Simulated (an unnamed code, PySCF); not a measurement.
Process, species as SMILES: C[Si](N)(N)N + 4 [H][H] (H2) -> C (CH4) + 3 N (NH3) + [SiH4] (SiH4)
Structures are relaxed separately at B3LYP-D3(BJ)/def2-TZVP in the unnamed code, one conformer each, not searched for the lowest. Frequencies are from the unnamed code or PySCF.

Wanted: energy of full hydrogenation (0 K, with B3LYP-D3(BJ) harmonic zero-point energies), in kcal/mol. Correlated levels leave the core frozen unless marked. Spin-orbit coupling is left out. No relativistic terms. CBS(X,Y): correlation extrapolated as X^-3; Hartree-Fock from the larger set. [CCSD(T)-MP2]/basis is that difference in the basis named.

RI-MP2/CBS(cc-pV(T+d)Z,cc-pV(Q+d)Z)+[CCSD(T)-MP2]/cc-pV(T+d)Z (unnamed code) gives 37.4 kcal/mol.

Another calculation gave 29.0 kcal/mol. Which level was it?
A) PBE0/def2-TZVPD (unnamed code)
B) HF/def2-TZVPD (PySCF)
C) B2GP-PLYP/def2-TZVPD (unnamed code)
D) M06-2X/def2-TZVPD (PySCF)

A, PBE0/def2-TZVPD (unnamed code). The others give 35.1 (B2GP-PLYP), 44.0 (M06-2X), 21.5 (HF) kcal/mol.
